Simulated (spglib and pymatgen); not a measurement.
Simulated powder pattern, Cu Kα, λ = 1.54184 Å (kinematic, ideal powder, no thermal factors, no anomalous dispersion; the 14 strongest lines at most, above 1 %, up to 2θ = 90°):

| 2θ (°) | I/Imax (%) |
|---|---|
| 14.27 | 65 |
| 20.70 | 41 |
| 27.72 | 52 |
| 28.30 | 88 |
| 29.36 | 100 |
| 29.50 | 97 |
| 33.15 | 56 |
| 39.04 | 28 |
| 40.95 | 33 |
| 41.96 | 22 |
| 43.75 | 22 |
| 52.73 | 44 |
| 61.51 | 38 |
| 61.58 | 20 |

### Question
To which candidate does the pattern belong?
A. VBiO4, C2/c (No. 15), a = 7.3379 Å, b = 11.7477 Å, c = 5.1774 Å, α = γ = 90.00°, β = 134.88°
B. MgMnO3, R-3, hexagonal axes (No. 148), a = b = 4.9342 Å, c = 13.6959 Å, α = β = 90.00°, γ = 120.00°
C. MgV2O6, C2/m (No. 12), a = 9.2931 Å, b = 3.4720 Å, c = 6.7207 Å, α = γ = 90.00°, β = 112.55°
D. SrVO3, Pm-3m (No. 221), a = b = c = 3.9009 Å, α = β = γ = 90.00°

### Answer
C, MgV2O6, C2/m (No. 12), a = 9.2931 Å, b = 3.4720 Å, c = 6.7207 Å, α = γ = 90.00°, β = 112.55°

Other candidates: SrVO3, DFT-relaxed, Materials Project mp-18717; VBiO4, DFT-relaxed, Materials Project mp-23506; MgMnO3, DFT-relaxed, Materials Project mp-770618.

Coordinates from mp-1176494 of the Materials Project (computed, not measured). Worked out with spglib and pymatgen to 0.01 Å.
